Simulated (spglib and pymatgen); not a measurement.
An unreduced description of a crystal follows.

```xyz
38
Lattice="12.2331 12.2331 -8.6978 -12.2331 0.0000 0.0000 -12.2331 0.0000 8.6978" Properties=species:S:1:pos:R:3 pbc="T T T"
Fe     9.7745    11.1918    -7.2733
Fe   -11.1387     5.0753     3.9289
Fe    -9.8569     3.7935     5.7733
Fe     7.2109    11.1918    -7.2733
Fe    -3.7404     9.9100    -0.4200
Fe     2.3762     6.3570    -2.9245
Fe    -8.5751     5.0753     3.9289
Fe   -15.9735     0.2405     8.2778
K    -13.0161     1.9161     4.8511
K     -0.7830     8.2345    -3.8467
K    -18.9308     1.9161     4.8511
K    -15.9735     5.0753     4.4872
K     -3.7404     5.0753     0.1383
K     -9.8569     5.0753     0.5022
K      2.3762    11.1918    -7.8316
K    -12.8143     8.0326     0.5022
K    -12.8143     2.1179     0.5022
K     -6.8996     2.1179     0.5022
K     -3.7404    11.1918    -3.8467
K     -6.8996     8.0326     0.5022
K     -6.6977     8.2345    -3.8467
K      2.3762    11.1918    -3.4828
Te   -22.0900     1.7367     7.3406
Te    -5.9576    11.1918    -1.0179
Te     0.1589     5.0753    -2.3266
Te   -15.9735     2.2973     6.7105
Te    -9.8569     2.8580     3.3310
Te    -3.7404     1.1760     2.0223
Te    -1.5231    11.1918    -1.0179
Te    -0.4019    11.1918    -5.7061
Te     5.1542    11.1918    -5.7061
Te   -13.1955     5.0753     2.3616
Te    -7.6397     5.0753    -2.3266
Te    -9.8569     8.4138    -1.3572
Te    -6.5184     5.0753     2.3616
Te    -3.7404     8.9746     2.0223
Te    -9.8569     7.2925     3.3310
Te    -3.7404     7.8533    -1.9873
```

Problem. What is the symmetry of this crystal? Give space group, standard cell and sites.

Solution. Tetragonal, point group 4/mmm, Pearson symbol tP38; the primitive cell holds 38 atoms. Sites, in one of the equivalent choices of origin:

Space group P4₂/nmc, origin choice 1 (No. 137); a = 12.2331 Å, b = 12.2331 Å, c = 8.6978 Å, α = 90.00°, β = 90.00°, γ = 90.00°

```tsv
atom	site	symmetry	x	y	z
K	2a	-4m2	0.0000	0.0000	0.0000
K	4d	2mm.	0.0000	0.5000	0.0418
K	8f	..2	0.2418	0.2418	0.0000
Fe	8g	.m.	0.1048	0.0000	0.3940
Te	8g	.m.	0.0000	0.1813	0.3252
Te	8g	.m.	0.2729	0.0000	0.2138
```

Structure: Materials Project mp-1194770, relaxed with DFT. (spglib and pymatgen; tolerance 0.01 Å.)
